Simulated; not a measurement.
Consider the formation energy of ZnO (rock salt, Fm-3m) from the elements. Reaction: Zn (hcp) + 1/2 O2 (gas) → ZnO (rock salt). Negative: the products are lower in energy. The value is per atom of the solid.

ZnO (rock salt, Fm-3m), 6 atoms in the cell, k-point mesh 12×12×6 on the run's own vectors.
```yaml
crystal:
  lattice:
    - [3.03640, 0.00000, 0.00000]
    - [-1.51820, 2.62960, 0.00000]
    - [0.00000, 0.00000, 7.43498]
  atoms:
    - { symbol: Zn, position: [0.66667, 0.00000, 0.66667] }
    - { symbol: Zn, position: [0.00000, 0.66667, 0.33333] }
    - { symbol: Zn, position: [0.33333, 0.33333, 0.00000] }
    - { symbol: O, position: [0.66674, 0.00000, 0.16667] }
    - { symbol: O, position: [0.00000, 0.66674, 0.83333] }
    - { symbol: O, position: [0.33326, 0.33326, 0.50000] }
```

Zn (hcp, P6₃/mmc), 2 atoms in the cell, k-point mesh 30×30×12 on the run's own vectors. Conventional cell: a = b = 2.618 Å, c = 4.803 Å, α = β = 90.00°, γ = 120.00°.

An isolated O2 molecule (triplet) in a box of 11 × 11 × 13 Å.

Computed with an electronic-structure code (plane waves, PAW), the program's default PAW set, cutoff 420 eV, 500 eV for r2SCAN. The structures are at rest with PBE+D3(BJ); other levels are single points on them. HSE06 runs on coarser k-point meshes, mended by the PBE difference between the two meshes. Some cells are metallic or hold partly filled levels, where a hybrid on a coarse mesh is less sure. Neutral cells; Fermi-Dirac smearing of at most 0.10 eV in the solids, energies taken to zero width. The lattices are those relaxed with PBE+D3(BJ), so at other levels the solids can be strained, which adds to the spread. A dispersion term (D3(BJ), or D4 for r2SCAN) was computed beside these levels and is taken off wherever the name lacks it. The PAW files were made for PBE and serve at the other functionals too. Space groups of crystals are read within 0.01 Å. Nuclei at rest; no vibrational terms. The structures are the rest points that the relaxations reached, not proven lowest.

**Question.** Predict the value from r2SCAN.

**Answer.** -1.53 eV/atom, for Zn (hcp) + 1/2 O2 (gas) → ZnO (rock salt).

**Question.** What do the other levels give, and how wide is the spread?

**Answer.** 
| Level | value (eV/atom) | less r2SCAN |
|---|---|---|
| PBE | -1.27 | 0.26 |
| r2SCAN+D4 | -1.58 | -0.05 |
| HSE06 | -1.42 | 0.11 |

The levels shown span 0.31 eV/atom, from r2SCAN+D4 (-1.58) to PBE (-1.27).

The program is a first-principles code.
